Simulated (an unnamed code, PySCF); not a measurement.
difluoro(methoxymethyl)borane (C2H5BF2O), SMILES COCB(F)F. Atoms are numbered in the order given.

```xyz
11

C     -0.0499    -2.6119     0.0000
O      0.4313    -1.2956     0.0000
C     -0.5950    -0.3414     0.0000
B     -0.0220     1.1171     0.0000
F     -0.8583     2.1459     0.0000
F      1.2681     1.3818     0.0000
H      0.8176    -3.2870     0.0000
H     -0.6679    -2.8258     0.8968
H     -0.6679    -2.8258    -0.8968
H     -1.2714    -0.4530     0.8809
H     -1.2714    -0.4530    -0.8809
```
Charge 0, spin multiplicity 1.

The structure is a stationary point at r2SCAN-D4/def2-SVP. One conformer was computed; it need not be the lowest.

Two levels are set side by side: PBE-D3(BJ)/def2-SVP (unnamed code) and r2SCAN-D4/def2-SVP (unnamed code). Each level has its own optimised geometry; the coordinates shown are those of the second. Frequencies come from the Hessian of PySCF at each geometry. Differences are taken from unrounded values.

```
quantity                            r2SCAN-D4
----------------------------------  ---------
mean bond length (Å)                    1.256
bond C1–O2 (Å)                          1.402
bond O2–C3 (Å)                          1.401
bond C3–B4 (Å)                          1.567
bond B4–F5 (Å)                          1.326
bond B4–F6 (Å)                          1.317
bond C1–H7 (Å)                          1.099
bond C1–H8 (Å)                          1.110
bond C1–H9 (Å)                          1.110
bond C3–H10 (Å)                         1.116
bond C3–H11 (Å)                         1.116
highest harmonic wavenumber (cm⁻¹)       3142
mean harmonic wavenumber (cm⁻¹)          1288
zero-point energy (kcal/mol)            49.71
```

What does PBE-D3(BJ) give, and how far is it from r2SCAN-D4? (Estimate from the structure and the level; the computed values follow.)


| quantity | PBE-D3(BJ) | PBE-D3(BJ) minus r2SCAN-D4 |
|---|---|---|
| mean bond length (Å) | 1.264 | 0.008 |
| bond C1–O2 (Å) | 1.406 | 0.004 |
| bond O2–C3 (Å) | 1.406 | 0.004 |
| bond C3–B4 (Å) | 1.575 | 0.008 |
| bond B4–F5 (Å) | 1.334 | 0.008 |
| bond B4–F6 (Å) | 1.326 | 0.009 |
| bond C1–H7 (Å) | 1.107 | 0.008 |
| bond C1–H8 (Å) | 1.119 | 0.009 |
| bond C1–H9 (Å) | 1.119 | 0.009 |
| bond C3–H10 (Å) | 1.125 | 0.008 |
| bond C3–H11 (Å) | 1.125 | 0.008 |
| highest harmonic wavenumber (cm⁻¹) | 3064 | -78 |
| mean harmonic wavenumber (cm⁻¹) | 1253 | -35 |
| zero-point energy (kcal/mol) | 48.36 | -1.34 |
